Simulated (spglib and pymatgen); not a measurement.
Space group Pbam (No. 55); a = 8.0906 Å, b = 18.1032 Å, c = 3.5973 Å, α = β = γ = 90.00°

| atom | site | symmetry | x | y | z |
|---|---|---|---|---|---|
| Tb | 2a | ..2/m | 0.0000 | 0.0000 | 0.0000 |
| Tb | 4g | ..m | 0.2462 | 0.2219 | 0.0000 |
| Tb | 4g | ..m | 0.1180 | 0.4124 | 0.0000 |
| In | 4h | ..m | 0.2943 | 0.0700 | 0.5000 |
| In | 4h | ..m | 0.4291 | 0.3478 | 0.5000 |
| Ni | 4h | ..m | 0.0238 | 0.3041 | 0.5000 |

Problem. List the strongest reflections for Fe Kα radiation (λ = 1.93735 Å).

Solution. Simulated powder pattern, Fe Kα, λ = 1.93735 Å (kinematic, ideal powder, no thermal factors, no anomalous dispersion; the 30 strongest lines at most, above 1 %, up to 2θ = 90°):

```csv
2θ (°),d (Å),I/Imax (%),hkl
30.41,3.693,8.7,(220)
34.09,3.305,16,(150)
36.54,3.090,6.6,(121)
39.22,2.887,20,(131)
40.08,2.827,24,(160)
40.24,2.816,20,(041)
42.59,2.667,22,(310)
42.72,2.660,93,(141)
42.73,2.659,24,(211)
44.02,2.585,46,(320)
44.16,2.577,100,(221)
46.31,2.463,36,(170)
46.47,2.456,38,(231)
46.91,2.434,32,(151)
47.22,2.419,31,(260)
49.55,2.312,8.8,(061)
63.28,1.847,13,(440)
65.17,1.799,29,(002)
72.26,1.643,13,(441)
73.60,1.617,10,(0 10 1)+(222)
75.30,1.586,18,(1 10 1)+(232)
76.68,1.562,19,(381)
79.33,1.518,7.3,(162)
81.02,1.491,7.4,(312)
82.01,1.476,16,(322)
82.39,1.471,17,(511)
83.38,1.456,6.6,(521)
83.65,1.453,14,(172)
84.31,1.443,13,(262)
88.29,1.391,7.2,(481)
```

Coordinates from mp-1191784 of the Materials Project (computed, not measured). (spglib and pymatgen; tolerance 0.01 Å.)
